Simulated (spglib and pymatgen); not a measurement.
# Ba$_{4}$Re$_{2}$NiO$_{12}$: a form to analyse

Space group R3m, hexagonal axes (No. 160); a = b = 5.8465 Å, c = 28.5903 Å, α = β = 90.00°, γ = 120.00°

```
atom  site  symmetry       x       y       z
----  ----  --------  ------  ------  ------
Ba      3a        3m  0.0000  0.0000  0.2853
Ba      3a        3m  0.0000  0.0000  0.7125
Ba      3a        3m  0.0000  0.0000  0.1241
Ba      3a        3m  0.0000  0.0000  0.8715
Ni      3a        3m  0.0000  0.0000  0.4095
Re      3a        3m  0.0000  0.0000  0.9988
Re      3a        3m  0.0000  0.0000  0.5063
O       9b        .m  0.0325  0.5162  0.1282
O       9b        .m  0.1760  0.3519  0.2051
O       9b        .m  0.5146  0.0291  0.2967
O       9b        .m  0.1566  0.3132  0.0400
```

Task: With the formal charges Ba +2, Re +7, Ni +2, O -2, give the electrostatic site potentials and the Ewald energy per formula unit.

Result: Ewald energy -871.75 eV per Ba4Re2NiO12 (-84111 kJ/mol). Potentials: Ba (3a at 0.000, 0.000, 0.285) -20.78 V, Ba (3a at 0.000, 0.000, 0.713) -18.62 V, Ba (3a at 0.000, 0.000, 0.124) -18.21 V, Ba (3a at 0.000, 0.000, 0.872) -19.05 V, Ni (3a) -24.85 V, Re (3a at 0.000, 0.000, 0.999) -67.27 V, Re (3a at 0.000, 0.000, 0.506) -67.23 V, O (9b at 0.032, 0.516, 0.128) 25.15 V, O (9b at 0.176, 0.352, 0.205) 24.47 V, O (9b at 0.515, 0.029, 0.297) 24.12 V, O (9b at 0.157, 0.313, 0.040) 26.10 V (zero of potential: the cell average). This is the point-charge term alone, without repulsion, polarisation or covalency.

Structure: Materials Project mp-1228183, relaxed with DFT. By spglib and pymatgen, symprec 0.01 Å.
